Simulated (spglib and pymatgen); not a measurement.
Simulated powder pattern, Cu Kα, λ = 1.54184 Å (kinematic, ideal powder, no thermal factors, no anomalous dispersion; the 14 strongest lines at most, above 1 %, up to 2θ = 90°):

| 2θ (°) | I/Imax (%) |
|---|---|
| 23.82 | 29 |
| 27.04 | 90 |
| 27.54 | 21 |
| 28.20 | 100 |
| 32.23 | 45 |
| 32.80 | 26 |
| 34.55 | 13 |
| 35.81 | 17 |
| 39.99 | 18 |
| 45.73 | 12 |
| 46.80 | 13 |
| 52.94 | 13 |
| 54.24 | 16 |
| 56.49 | 12 |

### Question
To which candidate does the pattern belong?
A) MnSeO4, Cmcm (No. 63), a = 5.5598 Å, b = 8.3772 Å, c = 6.7801 Å, α = β = γ = 90.00°
B) PdSeO3, C2/m (No. 12), a = 6.9504 Å, b = 7.0327 Å, c = 7.0468 Å, α = γ = 90.00°, β = 118.27°
C) MnSe2O5, C2/c (No. 15), a = 8.0183 Å, b = 10.9207 Å, c = 5.7834 Å, α = γ = 90.00°, β = 117.71°
D) Mn(BiSe2)2, C2/m (No. 12), a = 13.3254 Å, b = 4.0788 Å, c = 15.4662 Å, α = γ = 90.00°, β = 115.43°

### Answer
C, MnSe2O5, C2/c (No. 15), a = 8.0183 Å, b = 10.9207 Å, c = 5.7834 Å, α = γ = 90.00°, β = 117.71°

Other candidates: Mn(BiSe2)2, DFT-relaxed, Materials Project mp-1104183; MnSeO4, DFT-relaxed, Materials Project mp-555327; PdSeO3, DFT-relaxed, Materials Project mp-546684.

Coordinates from mp-19175 of the Materials Project (computed, not measured). Worked out with spglib and pymatgen to 0.01 Å.
